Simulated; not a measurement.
The work function (top / bottom face where they differ) in a series of structures.

Cell A: a slab of TiN (rock salt, Fm-3m) cut along (100), 80 atoms, square cell of 9.50 Å (90.2 Å²), symmetry P4/nmm within 0.02 Å, 6.5 Å thick under 16 Å of vacuum, in-plane vectors held at the crystal's; planes from bottom to top: Ti10N10 × 4; all atoms within 0.5 Å of the crystal's sites, so no reconstruction; partly filled levels (a metallic host or states in the gap) with PBE; spin state with PBE: run without spin, k-point mesh 4×4×1.
```yaml
crystal:
  lattice:
    - [9.49665, 0.00000, 0.00000]
    - [0.00000, 9.49665, 0.00000]
    - [0.00000, 0.00000, 22.37055]
  atoms:
    - { symbol: N, position: [0.80000, 0.10000, 0.45142] }
    - { symbol: N, position: [0.90000, 0.30000, 0.35567] }
    - { symbol: N, position: [0.80000, 0.10000, 0.64433] }
    - { symbol: N, position: [0.90000, 0.30000, 0.54858] }
    - { symbol: Ti, position: [0.90000, 0.30000, 0.45408] }
    - { symbol: Ti, position: [0.80000, 0.10000, 0.36314] }
    - { symbol: Ti, position: [0.90000, 0.30000, 0.63686] }
    - { symbol: Ti, position: [0.80000, 0.10000, 0.54592] }
    - { symbol: N, position: [0.70000, 0.40000, 0.45142] }
    - { symbol: N, position: [0.80000, 0.60000, 0.35567] }
    - { symbol: N, position: [0.70000, 0.40000, 0.64433] }
    - { symbol: N, position: [0.80000, 0.60000, 0.54858] }
    - { symbol: Ti, position: [0.80000, 0.60000, 0.45408] }
    - { symbol: Ti, position: [0.70000, 0.40000, 0.36314] }
    - { symbol: Ti, position: [0.80000, 0.60000, 0.63686] }
    - { symbol: Ti, position: [0.70000, 0.40000, 0.54592] }
    - { symbol: N, position: [0.50000, 0.00000, 0.45142] }
    - { symbol: N, position: [0.60000, 0.20000, 0.35567] }
    - { symbol: N, position: [0.50000, 0.00000, 0.64433] }
    - { symbol: N, position: [0.60000, 0.20000, 0.54858] }
    - { symbol: Ti, position: [0.60000, 0.20000, 0.45408] }
    - { symbol: Ti, position: [0.50000, 0.00000, 0.36314] }
    - { symbol: Ti, position: [0.60000, 0.20000, 0.63686] }
    - { symbol: Ti, position: [0.50000, 0.00000, 0.54592] }
    - { symbol: N, position: [0.60000, 0.70000, 0.45142] }
    - { symbol: N, position: [0.70000, 0.90000, 0.35567] }
    - { symbol: N, position: [0.60000, 0.70000, 0.64433] }
    - { symbol: N, position: [0.70000, 0.90000, 0.54858] }
    - { symbol: Ti, position: [0.70000, 0.90000, 0.45408] }
    - { symbol: Ti, position: [0.60000, 0.70000, 0.36314] }
    - { symbol: Ti, position: [0.70000, 0.90000, 0.63686] }
    - { symbol: Ti, position: [0.60000, 0.70000, 0.54592] }
    - { symbol: N, position: [0.40000, 0.30000, 0.45142] }
    - { symbol: N, position: [0.50000, 0.50000, 0.35567] }
    - { symbol: N, position: [0.40000, 0.30000, 0.64433] }
    - { symbol: N, position: [0.50000, 0.50000, 0.54858] }
    - { symbol: Ti, position: [0.50000, 0.50000, 0.45408] }
    - { symbol: Ti, position: [0.40000, 0.30000, 0.36314] }
    - { symbol: Ti, position: [0.50000, 0.50000, 0.63686] }
    - { symbol: Ti, position: [0.40000, 0.30000, 0.54592] }
    - { symbol: N, position: [0.20000, 0.90000, 0.45142] }
    - { symbol: N, position: [0.30000, 0.10000, 0.35567] }
    - { symbol: N, position: [0.20000, 0.90000, 0.64433] }
    - { symbol: N, position: [0.30000, 0.10000, 0.54858] }
    - { symbol: Ti, position: [0.30000, 0.10000, 0.45408] }
    - { symbol: Ti, position: [0.20000, 0.90000, 0.36314] }
    - { symbol: Ti, position: [0.30000, 0.10000, 0.63686] }
    - { symbol: Ti, position: [0.20000, 0.90000, 0.54592] }
    - { symbol: N, position: [0.30000, 0.60000, 0.45142] }
    - { symbol: N, position: [0.40000, 0.80000, 0.35567] }
    - { symbol: N, position: [0.30000, 0.60000, 0.64433] }
    - { symbol: N, position: [0.40000, 0.80000, 0.54858] }
    - { symbol: Ti, position: [0.40000, 0.80000, 0.45408] }
    - { symbol: Ti, position: [0.30000, 0.60000, 0.36314] }
    - { symbol: Ti, position: [0.40000, 0.80000, 0.63686] }
    - { symbol: Ti, position: [0.30000, 0.60000, 0.54592] }
    - { symbol: N, position: [0.10000, 0.20000, 0.45142] }
    - { symbol: N, position: [0.20000, 0.40000, 0.35567] }
    - { symbol: N, position: [0.10000, 0.20000, 0.64433] }
    - { symbol: N, position: [0.20000, 0.40000, 0.54858] }
    - { symbol: Ti, position: [0.20000, 0.40000, 0.45408] }
    - { symbol: Ti, position: [0.10000, 0.20000, 0.36314] }
    - { symbol: Ti, position: [0.20000, 0.40000, 0.63686] }
    - { symbol: Ti, position: [0.10000, 0.20000, 0.54592] }
    - { symbol: N, position: [0.90000, 0.80000, 0.45142] }
    - { symbol: N, position: [0.00000, 0.00000, 0.35567] }
    - { symbol: N, position: [0.90000, 0.80000, 0.64433] }
    - { symbol: N, position: [0.00000, 0.00000, 0.54858] }
    - { symbol: Ti, position: [0.00000, 0.00000, 0.45408] }
    - { symbol: Ti, position: [0.90000, 0.80000, 0.36314] }
    - { symbol: Ti, position: [0.00000, 0.00000, 0.63686] }
    - { symbol: Ti, position: [0.90000, 0.80000, 0.54592] }
    - { symbol: N, position: [0.00000, 0.50000, 0.45142] }
    - { symbol: N, position: [0.10000, 0.70000, 0.35567] }
    - { symbol: N, position: [0.00000, 0.50000, 0.64433] }
    - { symbol: N, position: [0.10000, 0.70000, 0.54858] }
    - { symbol: Ti, position: [0.10000, 0.70000, 0.45408] }
    - { symbol: Ti, position: [0.00000, 0.50000, 0.36314] }
    - { symbol: Ti, position: [0.10000, 0.70000, 0.63686] }
    - { symbol: Ti, position: [0.00000, 0.50000, 0.54592] }
```

Cell B: a stack of composition Zr29Ti40N40O58 built on TiN (rock salt, Fm-3m) (100), with 80 atoms on that crystal's sites, 167 atoms, square cell of 9.50 Å (90.2 Å²), symmetry P1 within 0.02 Å, 21.0 Å thick under 17 Å of vacuum, in-plane vectors held at the crystal's, which may strain the added film; planes from bottom to top: Ti10N10 × 4 | Zr18O35 | Zr3O8 | Zr6O11 | Zr2O3 | O; partly filled levels (a metallic host or states in the gap) with PBE; spin state with PBE: run without spin, k-point mesh 4×4×1.
```
CELL_PARAMETERS angstrom
      9.49665     0.00000     0.00000
      0.00000     9.49665     0.00000
      0.00000     0.00000    37.83206
ATOMIC_POSITIONS crystal
  N  0.75044 0.12601 0.28773
  N  0.84978 0.32587 0.22975
  N  0.75018 0.12763 0.40001
  N  0.85069 0.32515 0.34482
  Ti 0.85062 0.32567 0.28767
  Ti 0.75029 0.12566 0.23532
  Ti 0.85081 0.32505 0.40558
  Ti 0.75283 0.12641 0.34374
  N  0.65070 0.42588 0.28703
  N  0.75038 0.62677 0.23048
  N  0.65118 0.42489 0.39856
  N  0.75087 0.62575 0.34487
  Ti 0.75027 0.62642 0.28880
  Ti 0.65061 0.42553 0.23493
  Ti 0.74846 0.61663 0.40008
  Ti 0.65492 0.42525 0.34264
  N  0.45056 0.02608 0.28831
  N  0.54977 0.22526 0.23105
  N  0.45318 0.02345 0.40546
  N  0.55089 0.22649 0.34523
  Ti 0.55037 0.22553 0.28940
  Ti 0.45006 0.02630 0.23546
  Ti 0.55687 0.23288 0.39761
  Ti 0.45090 0.02601 0.34620
  N  0.55051 0.72636 0.28764
  N  0.65033 0.92601 0.23112
  N  0.54743 0.72068 0.40128
  N  0.65024 0.92601 0.34558
  Ti 0.64997 0.92636 0.28932
  Ti 0.55075 0.72669 0.23534
  Ti 0.64681 0.92250 0.39926
  Ti 0.55238 0.72541 0.34346
  N  0.35019 0.32568 0.28754
  N  0.45034 0.52616 0.23048
  N  0.35108 0.33067 0.40072
  N  0.45086 0.52505 0.34437
  Ti 0.45017 0.52563 0.28868
  Ti 0.35016 0.32558 0.23524
  Ti 0.44834 0.52612 0.39651
  Ti 0.34692 0.32542 0.34335
  N  0.15022 0.92685 0.28755
  N  0.25068 0.12535 0.23095
  N  0.15272 0.92470 0.40025
  N  0.25054 0.12767 0.34549
  Ti 0.25084 0.12658 0.28925
  Ti 0.15033 0.92675 0.23535
  Ti 0.25564 0.13049 0.40056
  Ti 0.15064 0.93112 0.34362
  N  0.25009 0.62594 0.28677
  N  0.35101 0.82700 0.23087
  N  0.24937 0.62770 0.39816
  N  0.34988 0.82567 0.34455
  Ti 0.35078 0.82651 0.28887
  Ti 0.25050 0.62535 0.23485
  Ti 0.34575 0.81921 0.39656
  Ti 0.24930 0.62380 0.34184
  N  0.05031 0.22599 0.28742
  N  0.15046 0.42560 0.22993
  N  0.05158 0.22642 0.40003
  N  0.14921 0.42577 0.34444
  Ti 0.15006 0.42605 0.28823
  Ti 0.04977 0.22683 0.23503
  Ti 0.14542 0.42958 0.40094
  Ti 0.04899 0.22707 0.34363
  N  0.85007 0.82617 0.28774
  N  0.95020 0.02580 0.23073
  N  0.85042 0.82384 0.40336
  N  0.95054 0.02640 0.34525
  Ti 0.94993 0.02589 0.28927
  Ti 0.85047 0.82638 0.23523
  Ti 0.95259 0.03174 0.40020
  Ti 0.84850 0.82632 0.34507
  N  0.94983 0.52566 0.28691
  N  0.05011 0.72698 0.23068
  N  0.94929 0.52771 0.39770
  N  0.04989 0.72638 0.34405
  Ti 0.04972 0.72648 0.28873
  Ti 0.94979 0.52600 0.23471
  Ti 0.05511 0.72427 0.39563
  Ti 0.94843 0.52268 0.34252
  O  0.28683 0.25056 0.59500
  O  0.75614 0.39005 0.78612
  O  0.78147 0.46025 0.58836
  O  0.39559 0.34419 0.52703
  O  0.52846 0.39966 0.46774
  O  0.84668 0.12215 0.72782
  O  0.67481 0.21623 0.62585
  O  0.35990 0.60462 0.47420
  O  0.16249 0.51182 0.51999
  O  0.46625 0.28020 0.75950
  O  0.00428 0.18566 0.67639
  O  0.01473 0.73811 0.49894
  O  0.29398 0.05274 0.71991
  O  0.65612 0.01762 0.76614
  O  0.99175 0.18163 0.60243
  O  0.78566 0.99414 0.57651
  O  0.26200 0.98790 0.61736
  O  0.61066 0.20061 0.56022
  O  0.39139 0.68016 0.77331
  O  0.83015 0.31723 0.52732
  O  0.77318 0.84943 0.51274
  O  0.58618 0.78874 0.57356
  O  0.36790 0.63590 0.55637
  O  0.76849 0.99109 0.66953
  O  0.24796 0.90305 0.47990
  O  0.22045 0.34547 0.66505
  O  0.43300 0.47377 0.61002
  O  0.42746 0.48234 0.69983
  O  0.01590 0.57575 0.73050
  O  0.42854 0.01169 0.56248
  O  0.81272 0.38658 0.71763
  O  0.53183 0.94580 0.62790
  O  0.12694 0.45175 0.45189
  O  0.67659 0.65587 0.63020
  O  0.11580 0.26962 0.50178
  O  0.53351 0.86792 0.70354
  O  0.62854 0.53465 0.52750
  O  0.29717 0.16091 0.45902
  O  0.14259 0.27881 0.73145
  O  0.01585 0.03746 0.52959
  O  0.88303 0.40013 0.65391
  O  0.85625 0.33729 0.45494
  O  0.75522 0.62909 0.45613
  O  0.35560 0.73671 0.63405
  O  0.10201 0.50688 0.59549
  O  0.28481 0.72818 0.69830
  O  0.16966 0.81909 0.55596
  O  0.69900 0.69466 0.74113
  O  0.38841 0.14495 0.65972
  O  0.94662 0.01355 0.45427
  O  0.58408 0.10251 0.49422
  O  0.89208 0.74976 0.59096
  O  0.59619 0.21097 0.70391
  O  0.90024 0.74643 0.65968
  O  0.13040 0.94835 0.67554
  O  0.96429 0.87834 0.73192
  O  0.49159 0.82924 0.50275
  O  0.10186 0.57543 0.66331
  Zr 0.73999 0.85900 0.62581
  Zr 0.37475 0.25278 0.71349
  Zr 0.66891 0.22750 0.75722
  Zr 0.36657 0.92405 0.67195
  Zr 0.56955 0.63625 0.48390
  Zr 0.92411 0.57238 0.62393
  Zr 0.10844 0.06875 0.48465
  Zr 0.59591 0.57898 0.58484
  Zr 0.23653 0.71423 0.51101
  Zr 0.73430 0.92047 0.72535
  Zr 0.35434 0.83427 0.58673
  Zr 0.15736 0.16265 0.63384
  Zr 0.46759 0.67409 0.73095
  Zr 0.44405 0.99154 0.46533
  Zr 0.82550 0.53426 0.75390
  Zr 0.26702 0.44172 0.56881
  Zr 0.81308 0.24663 0.58217
  Zr 0.32125 0.54353 0.65710
  Zr 0.47425 0.14216 0.60824
  Zr 0.61256 0.31325 0.51232
  Zr 0.03710 0.40302 0.69552
  Zr 0.77479 0.21274 0.67527
  Zr 0.07066 0.07374 0.71960
  Zr 0.06160 0.75426 0.69517
  Zr 0.61942 0.96869 0.54050
  Zr 0.97372 0.41620 0.49278
  Zr 0.30448 0.38257 0.47874
  Zr 0.95177 0.85505 0.54760
  Zr 0.85890 0.81760 0.46325
```

Computed with an electronic-structure code (plane waves, PAW), the program's default PAW set, cutoff 420 eV, 500 eV for r2SCAN. The structures are at rest with PBE, within the held lattices; other levels are single points on them. Neutral cells; Fermi-Dirac smearing of at most 0.10 eV in the solids, energies taken to zero width. The lattices are those relaxed with PBE or held as stated, so at other levels the solids can be strained, which adds to the spread. Larger cells are relaxed from a start prepared with the learned potential CHGNet, on a coarser mesh till forces fall under 0.03 eV/Å, which some starts already meet. No structure search was made; lower ones may exist. No correction for cell size. Spin-orbit coupling is left out. A dispersion term ran beside these levels; it doesn't touch the electrons. Vacuum level less Fermi level; the slabs are metallic.

Question: What does r2SCAN give for the work function (top / bottom face where they differ) of each cell (eV)?

Answer: 
```tsv
cell	r2SCAN
A	2.72
B	5.26 / 2.80
```

With r2SCAN the top face's value of B exceeds that of A by 2.54 eV.

Question: And at the other levels?

Answer: 
```csv
system,PBE
A,2.82
B,5.21 / 2.90
```

With PBE the top face's value of B exceeds that of A by 2.39 eV.

The program is a code for electronic structure.
